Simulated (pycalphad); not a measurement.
All values are pycalphad results on the COST 507 light-alloy database (1999) (1 atm), not direct measurements. No gas phase is included, though pure Mg would boil below 1650 K. These are 1990s assessments: newer ones move some temperatures and phases. Not assessed as a whole: an extrapolation from subsystems, which can miss ternary compounds. Diffusion is slow at the low end, where real alloys seldom reach equilibrium.

Problem. How does the equilibrium phase assembly of Mg-3.13Mn-0.25Al-1.8Cr (at.%) change on cooling from 1650 K to 350 K?

Solution. 
| T (K) | phases above | phases below |
|---|---|---|
| 1094.1 | bcc + liquid | bcc + CR3MN5 + liquid |
| 922.9 | bcc + CR3MN5 + liquid | bcc + CR3MN5 + hcp |
| 768.4 | bcc + CR3MN5 + hcp | bcc + CR3MN5 + β-Mn + hcp |
Changes were sought between steps of 25 K, so a narrower field can be missed. At the top of the range, 1650 K, the alloy is not yet fully liquid: it holds liquid + bcc.

Database names, with the compositions (at.%) that they take in these runs: CR3MN5: Mn 62 Cr 38.
